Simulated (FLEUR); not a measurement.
# Collinear magnetic orders of Co2Pd with FLEUR, part 3 of 3

A self-consistent run ends on one state, which hangs on the start. Several orders of Co2Pd are started in FLEUR and their energies compared.

FLEUR MaX-R8.1; Wu-Cohen GGA; all-electron FLAPW, Dirac cores, scalar-relativistic bands.

So far, largest spin moment in the muffin-tin sphere (μB): step 2 (start 1: ferro ++) 1.83; step 3 (antiferromagnetic, start moments [2.0, -2.0, 0.0] μB) 1.48.

**7. A faulty input**

A slip in the input shows what the program catches and what it lets pass.

inp.xml

```
<?xml version="1.0" encoding="UTF-8" standalone="no"?>
<fleurInput fleurInputVersion="0.39">
   <comment>
      Co2Pd
   </comment>
   <calculationSetup>
      <cutoffs Kmax="3.66" Gmax="11.0" GmaxXC="11.0" numbands="0"/>
      <scfLoop itmax="2" minDistance="0.00002" maxIterBroyd="15" imix="Anderson" alpha="0.05" precondParam="0.0" spinf="2.0" sdNocoIR="T"/>
      <coreElectrons ctail="T" frcor="F" kcrel="0" coretail_lmax="0"/>
      <xcFunctional name="wc" relativisticCorrections="F"/>
      <magnetism jspins="2"/>
      <soc l_soc="F" theta="0.0" phi="0.0" spav="F"/>
      <expertModes spex="0" secvar="F"/>
      <geometryOptimization l_f="F" forcealpha="1.0" forcemix="BFGS" epsdisp="0.00001" epsforce="0.00001"/>
      <ldaU l_linMix="F" mixParam="0.05" spinf="1.0"/>
   </calculationSetup>
   <cell>
      <bzIntegration valenceElectrons="50.0" mode="hist" fermiSmearingEnergy="0.00183747">
         <kPointListSelection listName="default-1"/>
         <xi:include xmlns:xi="http://www.w3.org/2001/XInclude" href="kpts.xml"> </xi:include>
      </bzIntegration>
      <xi:include xmlns:xi="http://www.w3.org/2001/XInclude" href="sym.xml"> </xi:include>
      <bulkLattice scale="1.0">
         <bravaisMatrix>
            <row-1>    4.9849662286148000     0.0000000000377945     0.0000000000000000</row-1>
            <row-2>   -2.4924831143262973     4.3171073909824997     0.0000000000000000</row-2>
            <row-3>    0.0000000000000000     0.0000000000000000    11.9418294471342623</row-3>
         </bravaisMatrix>
      </bulkLattice>
   </cell>
   <atomSpecies>
      <species name="Cobalt (Co2.000" element="Co" atomicNumber="27">
         <mtSphere radius="2.24" gridPoints="741" logIncrement="0.016"/>
         <atomicCutoffs lmax="8" lnonsphr="6"/>
         <electronConfig flipSpins="F">
            <coreConfig>(1s1/2) (2s1/2) (2p1/2) (2p3/2)</coreConfig>
            <valenceConfig>(3s1/2) (3p1/2) (3p3/2) (4s1/2) (3d3/2) (3d5/2)</valenceConfig>
            <stateOccupation state="(3d3/2)" spinUp="1.5" spinDown="1.3"/>
            <stateOccupation state="(3d5/2)" spinUp="3.0" spinDown="1.2"/>
         </electronConfig>
         <energyParameters s="4" p="4" d="3" f="4"/>
         <lo type="SCLO" l="0" n="3" eDeriv="0"/>
         <lo type="SCLO" l="1" n="3" eDeriv="0"/>
      </species>
      <species name="Palladium (Pd)" element="Pd" atomicNumber="46">
         <mtSphere radius="2.43" gridPoints="803" logIncrement="0.016"/>
         <atomicCutoffs lmax="10" lnonsphr="8"/>
         <electronConfig flipSpins="F">
            <coreConfig>(1s1/2) (2s1/2) (2p1/2) (2p3/2) (3s1/2) (3p1/2) (3p3/2) (4s1/2) (3d3/2) (3d5/2)</coreConfig>
            <valenceConfig>(4p1/2) (4p3/2) (5s1/2) (4d3/2) (4d5/2)</valenceConfig>
            <stateOccupation state="(5s1/2)" spinUp="0.500000" spinDown="0.500000"/>
            <stateOccupation state="(4d3/2)" spinUp="1.800000" spinDown="1.800000"/>
            <stateOccupation state="(4d5/2)" spinUp="2.700000" spinDown="2.700000"/>
         </electronConfig>
         <energyParameters s="5" p="5" d="4" f="4"/>
         <lo type="SCLO" l="1" n="4" eDeriv="0"/>
      </species>
   </atomSpecies>
   <atomGroups>
      <atomGroup species="Cobalt (Co2.000">
         <relPos label="                   1">1.000/3.000 -1.000/3.000 -.3497780000</relPos>
         <relPos label="                   2">-1.000/3.000 1.000/3.000 .3497780000</relPos>
         <force calculate="T" relaxXYZ="TTT"/>
      </atomGroup>
      <atomGroup species="Palladium (Pd)">
         <relPos label="                   3">.0000000000 .0000000000 .0000000000</relPos>
         <force calculate="T" relaxXYZ="TTT"/>
      </atomGroup>
   </atomGroups>
   <output dos="F" band="F" slice="F">
      <bandDOS minEnergy="-.5*Htr" maxEnergy="0.5*Htr" sigma="0.015" storeEVData="T"/>
      <plotting iplot="0" polar="F">
         <plot TwoD="T" vec1="  1.0  0.0  0.0" vec2="  0.0  1.0  0.0" vec3="  0.0  0.0  1.0" zero="  0.0  0.0  0.0" file="plot"/>
      </plotting>
      <moessbauerParams electricFieldGradient="F" isomerShift="F" coreHyperfine="F" valenceHyperfine="F"/>
   </output>
</fleurInput>
```

crystal.txt

```
Co2Pd
&input film=F cartesian=F /
2.63793052534  0.00000000002  0.00000000000
-1.31896526268  2.28451484836  0.00000000000
0.00000000000  0.00000000000  6.31934400000
1.8897261246
1.0 1.0 1.0

3
27 0.33333333333  0.66666666667  0.65022200000 : 2.000
27 0.66666666667  0.33333333333  0.34977800000 : 2.000
46 0.00000000000  0.00000000000  0.00000000000

&kpt div1=12 div2=12 div3=4 gamma=T /
```

Launch:

```bash
$ OMP_NUM_THREADS=1 inpgen -f crystal.txt > inpgen.log  # inp.xml is then edited as shown
$ OMP_NUM_THREADS=1 mpirun -n 4 fleur_MPI > fleur.log
```

Log:

```text
[banner, memory and clock lines left out]
Welcome to FLEUR        (www.flapw.de)
      MaX-Release 8.1          (www.max-centre.eu)

 ========== k-point set info ==========
 Selected k-point list: default-1
 k-point list type: mesh
 0 x 0 x 0
 Number of k points: 72

 [... set-up left out ...]
 Iteration:     1   Distance:      64.59781794 me/bohr^3
 Iteration:     2   Distance:      20.91356299 me/bohr^3

 ********************************************************************
 Run finished successfully
 Stop message:
   all done
 ********************************************************************

--- out.xml (last complete iteration) ---
<iteration numberForCurrentRun="    2" overallNumber="    2">
         [... left out ...]
         <bandgap value="0.0000000000" units="eV"/>
         <sumValenceSingleParticleEnergies value="-34.2620558925" units="Htr"/>
         <FermiEnergy value="0.3866970296" units="Htr"/>
         [... left out ...]
         <magneticMomentsInMTSpheres units="muBohr">
            <globalMagMoment atomType="1" vec="0.00000   0.00000   1.98238"/>
            <globalMagMoment atomType="2" vec="0.00000   0.00000   0.10366"/>
         </magneticMomentsInMTSpheres>
         [... left out ...]
         <totalEnergy value="    -7832.5520821816" units="Htr">
            <sumOfEigenvalues value="    -4614.5878789417">
               <coreElectrons value="-4580.3258230492"/>
               <valenceElectrons value="-34.2620558925"/>
            </sumOfEigenvalues>
         [... left out ...]
            <freeEnergy value="-7832.5528917569"/>
            <extrapolationTo0K value="-7832.5524869693"/>
         </totalEnergy>
         <densityConvergence units="me/bohr^3">
            <chargeDensity spin="1" distance="8.9785396231"/>
            <chargeDensity spin="2" distance="12.5242590579"/>
            <overallChargeDensity distance="20.9135629873"/>
            <spinDensity distance="6.1290587043"/>
         </densityConvergence>
      </iteration>
```

Wall time 3.3 s (4 MPI ranks of Arm Neoverse V2, shared host); peak memory 0.19 GiB.

The run stopped without converging, so none of its numbers is a property of the system.

The fault in the input: too few SCF iterations.

The limit on cycles came before convergence; raising itmax mends this.

**8. The states side by side**

Free energies are divided by the number of seeded atoms, so that cells of unlike size compare. Wavevectors q in the names are fractions of the primitive cell's reciprocal vectors.

Orders:

```csv
start,final state,typed order kept,energy over the lowest (meV a seeded atom),largest sphere moment (μB),net moment (μB a primitive cell),mesh matched,CPU time (s)
ferro ++,ferromagnetic,yes,0,1.834,3.767,yes,132.6
antiferro +-,antiferromagnetic,yes,246.5,1.476,0,yes,239.8
no spin polarisation,non-magnetic,-,334.3,0,0,yes,76.6
```

**9. Spin–orbit coupling, moments along [001]**

Spin–orbit coupling ties the spins to the lattice and lets orbital moments form.

A new self-consistent run of the start ferro ++, with the moments along z.

inp.xml

```
<?xml version="1.0" encoding="UTF-8" standalone="no"?>
<fleurInput fleurInputVersion="0.39">
   <comment>
      Co2Pd
   </comment>
   <calculationSetup>
      <cutoffs Kmax="3.66" Gmax="11.0" GmaxXC="11.0" numbands="110"/>
      <scfLoop itmax="90" minDistance="0.00002" maxIterBroyd="15" imix="Anderson" alpha="0.05" precondParam="0.0" spinf="2.0" sdNocoIR="T"/>
      <coreElectrons ctail="T" frcor="F" kcrel="0" coretail_lmax="0"/>
      <xcFunctional name="wc" relativisticCorrections="F"/>
      <magnetism jspins="2"/>
      <soc l_soc="T" theta="0.0" phi="0.0" spav="F"/>
      <expertModes spex="0" secvar="F"/>
      <geometryOptimization l_f="F" forcealpha="1.0" forcemix="BFGS" epsdisp="0.00001" epsforce="0.00001"/>
      <ldaU l_linMix="F" mixParam="0.05" spinf="1.0"/>
   </calculationSetup>
   <cell>
      <bzIntegration valenceElectrons="50.0" mode="hist" fermiSmearingEnergy="0.00183747">
         <kPointListSelection listName="default-1"/>
         <xi:include xmlns:xi="http://www.w3.org/2001/XInclude" href="kpts.xml"> </xi:include>
      </bzIntegration>
      <xi:include xmlns:xi="http://www.w3.org/2001/XInclude" href="sym.xml"> </xi:include>
      <bulkLattice scale="1.0">
         <bravaisMatrix>
            <row-1>    4.9849662286148000     0.0000000000377945     0.0000000000000000</row-1>
            <row-2>   -2.4924831143262973     4.3171073909824997     0.0000000000000000</row-2>
            <row-3>    0.0000000000000000     0.0000000000000000    11.9418294471342623</row-3>
         </bravaisMatrix>
      </bulkLattice>
   </cell>
   <atomSpecies>
      <species name="Cobalt (Co2.000" element="Co" atomicNumber="27">
         <mtSphere radius="2.24" gridPoints="741" logIncrement="0.016"/>
         <atomicCutoffs lmax="8" lnonsphr="6"/>
         <electronConfig flipSpins="F">
            <coreConfig>(1s1/2) (2s1/2) (2p1/2) (2p3/2)</coreConfig>
            <valenceConfig>(3s1/2) (3p1/2) (3p3/2) (4s1/2) (3d3/2) (3d5/2)</valenceConfig>
            <stateOccupation state="(3d3/2)" spinUp="1.5" spinDown="1.3"/>
            <stateOccupation state="(3d5/2)" spinUp="3.0" spinDown="1.2"/>
         </electronConfig>
         <energyParameters s="4" p="4" d="3" f="4"/>
         <lo type="SCLO" l="0" n="3" eDeriv="0"/>
         <lo type="SCLO" l="1" n="3" eDeriv="0"/>
      </species>
      <species name="Palladium (Pd)" element="Pd" atomicNumber="46">
         <mtSphere radius="2.43" gridPoints="803" logIncrement="0.016"/>
         <atomicCutoffs lmax="10" lnonsphr="8"/>
         <electronConfig flipSpins="F">
            <coreConfig>(1s1/2) (2s1/2) (2p1/2) (2p3/2) (3s1/2) (3p1/2) (3p3/2) (4s1/2) (3d3/2) (3d5/2)</coreConfig>
            <valenceConfig>(4p1/2) (4p3/2) (5s1/2) (4d3/2) (4d5/2)</valenceConfig>
            <stateOccupation state="(5s1/2)" spinUp="0.500000" spinDown="0.500000"/>
            <stateOccupation state="(4d3/2)" spinUp="1.800000" spinDown="1.800000"/>
            <stateOccupation state="(4d5/2)" spinUp="2.700000" spinDown="2.700000"/>
         </electronConfig>
         <energyParameters s="5" p="5" d="4" f="4"/>
         <lo type="SCLO" l="1" n="4" eDeriv="0"/>
      </species>
   </atomSpecies>
   <atomGroups>
      <atomGroup species="Cobalt (Co2.000">
         <relPos label="                   1">1.000/3.000 -1.000/3.000 -.3497780000</relPos>
         <relPos label="                   2">-1.000/3.000 1.000/3.000 .3497780000</relPos>
         <force calculate="T" relaxXYZ="TTT"/>
      </atomGroup>
      <atomGroup species="Palladium (Pd)">
         <relPos label="                   3">.0000000000 .0000000000 .0000000000</relPos>
         <force calculate="T" relaxXYZ="TTT"/>
      </atomGroup>
   </atomGroups>
   <output dos="F" band="F" slice="F">
      <bandDOS minEnergy="-.5*Htr" maxEnergy="0.5*Htr" sigma="0.015" storeEVData="T"/>
      <plotting iplot="0" polar="F">
         <plot TwoD="T" vec1="  1.0  0.0  0.0" vec2="  0.0  1.0  0.0" vec3="  0.0  0.0  1.0" zero="  0.0  0.0  0.0" file="plot"/>
      </plotting>
      <moessbauerParams electricFieldGradient="F" isomerShift="F" coreHyperfine="F" valenceHyperfine="F"/>
   </output>
</fleurInput>
```

crystal.txt

```
Co2Pd
&input film=F cartesian=F /
2.63793052534  0.00000000002  0.00000000000
-1.31896526268  2.28451484836  0.00000000000
0.00000000000  0.00000000000  6.31934400000
1.8897261246
1.0 1.0 1.0

3
27 0.33333333333  0.66666666667  0.65022200000 : 2.000
27 0.66666666667  0.33333333333  0.34977800000 : 2.000
46 0.00000000000  0.00000000000  0.00000000000

&soc 0.0000000 0.0000000 /
&kpt div1=12 div2=12 div3=4 gamma=T /
```

Log:

```text
[banner, memory and clock lines left out]
Welcome to FLEUR        (www.flapw.de)
      MaX-Release 8.1          (www.max-centre.eu)

 ========== k-point set info ==========
 Selected k-point list: default-1
 k-point list type: mesh
 0 x 0 x 0
 Number of k points: 104

 [... set-up left out ...]
 Iteration:     1   Distance:      64.64691115 me/bohr^3
 Iteration:     2   Distance:      20.89558782 me/bohr^3
 Iteration:     3   Distance:      13.48679413 me/bohr^3
 Iteration:     4   Distance:       8.29341862 me/bohr^3
 Iteration:     5   Distance:       4.26446279 me/bohr^3
 Iteration:     6   Distance:       4.28728726 me/bohr^3
 Iteration:     7   Distance:       4.02641809 me/bohr^3
 Iteration:     8   Distance:       1.03632614 me/bohr^3
 Iteration:     9   Distance:       0.98993934 me/bohr^3
 Iteration:    10   Distance:       1.18033884 me/bohr^3
 Iteration:    11   Distance:       1.09800633 me/bohr^3
 Iteration:    12   Distance:       0.50744966 me/bohr^3
 Iteration:    13   Distance:       0.17950158 me/bohr^3
 Iteration:    14   Distance:       0.20938792 me/bohr^3
[... lines left out ...]
 Iteration:    20   Distance:       0.00445503 me/bohr^3
 Iteration:    21   Distance:       0.00133735 me/bohr^3
 Iteration:    22   Distance:       0.00062654 me/bohr^3
 Iteration:    23   Distance:       0.00018067 me/bohr^3
 Iteration:    24   Distance:       0.00019593 me/bohr^3
 Iteration:    25   Distance:       0.00004401 me/bohr^3
 Iteration:    26   Distance:       0.00001676 me/bohr^3

 ********************************************************************
 Run finished successfully
 Stop message:
   all done
 ********************************************************************

--- out.xml (last complete iteration) ---
<iteration numberForCurrentRun="   26" overallNumber="   26">
         [... left out ...]
         <bandgap value="0.0012821335" units="eV"/>
         <sumValenceSingleParticleEnergies value="-35.9773181867" units="Htr"/>
         <FermiEnergy value="0.3488460223" units="Htr"/>
         [... left out ...]
         <magneticMomentsInMTSpheres units="muBohr">
            <globalMagMoment atomType="1" vec="0.00000   0.00000   1.83043"/>
            <globalMagMoment atomType="2" vec="0.00000   0.00000   0.22547"/>
         </magneticMomentsInMTSpheres>
         <orbitalMomentsInMTSpheres units="muBohr">
            <globalMagMoment atomType="1" vec="0.00000   0.00000   0.09768"/>
            <globalMagMoment atomType="2" vec="0.00000   0.00000   0.01474"/>
         </orbitalMomentsInMTSpheres>
         [... left out ...]
         <totalEnergy value="    -7832.5340205236" units="Htr">
            <sumOfEigenvalues value="    -4617.9874498803">
               <coreElectrons value="-4582.0101316935"/>
               <valenceElectrons value="-35.9773181867"/>
            </sumOfEigenvalues>
         [... left out ...]
            <freeEnergy value="-7832.5348128624"/>
            <extrapolationTo0K value="-7832.5344166930"/>
         </totalEnergy>
         <densityConvergence units="me/bohr^3">
            <chargeDensity spin="1" distance="0.0000040512"/>
            <chargeDensity spin="2" distance="0.0000136176"/>
            <overallChargeDensity distance="0.0000110884"/>
            <spinDensity distance="0.0000167556"/>
         </densityConvergence>
      </iteration>
```

The job ended after 2.6 min (4 MPI ranks; peak memory 0.44 GiB).

Spin moment in the muffin-tin sphere by atom:

```
atom  spin moment in the muffin-tin sphere (μB)
 Co1                                       1.83
 Co2                                       1.83
 Pd3                                       0.23
```

Read from the output:

| Property | Result |
| --- | --- |
| free energy | -213134.1301 eV |
| program's band gap on this mesh (in a metal only a level spacing) | 0.001282 eV |
| magnetization | 3.757 μB |
| final state | ferromagnetic |
| orbital moment along the spin | 0.09768 μB |

Orbital moment in the sphere, along the spin axis by atom:

```
atom  orbital moment in the sphere, along the spin axis (μB)
 Co1                                                  0.0977
 Co2                                                  0.0977
 Pd3                                                  0.0147
```

**10. Outcome**

| Quantity | Value |
| --- | --- |
| lowest state found | ferromagnetic (typed ferro ++) |
| largest site spin moment | 1.83 μB |
| next finished state | antiferromagnetic, 246 meV a seeded atom higher |
| energy gained by spin polarisation | 334 meV a seeded atom |
| orbital moment on the atom of largest spin, along its spin (spin–orbit run) | 0.0977 μB |

What this shows: The lowest state found is ferromagnetic, reached from the start ferro ++, with moments up to 1.83 μB. The next finished state costs 246 meV a seeded atom. 2 starts gave no converged result and are missing from the ranking; where cut off, the energy had nearly settled 269 meV a seeded atom or more over the lowest. The orbital moment is parallel to the spin, as Hund's third rule has it for a shell over half filled. This is the lowest of 3 finished starts, no proof of the ground state.

[Logs and program files are shortened in this print: banners, set-up blocks, solver, clock and traceback lines can be left out without a mark of their own.]

[Logs are printed without paths, hosts, clocks, repeated set-up lines and the standing remarks that a program may print on its own settings, such as how far it seeks lower states.]

[Hosts, paths, dates, database ids (printed as entryN), source tags and the programs' standing remarks are cut or masked in the printed files.]

[Where a cell is said to come from a database of computed structures, the database is the Materials Project.]
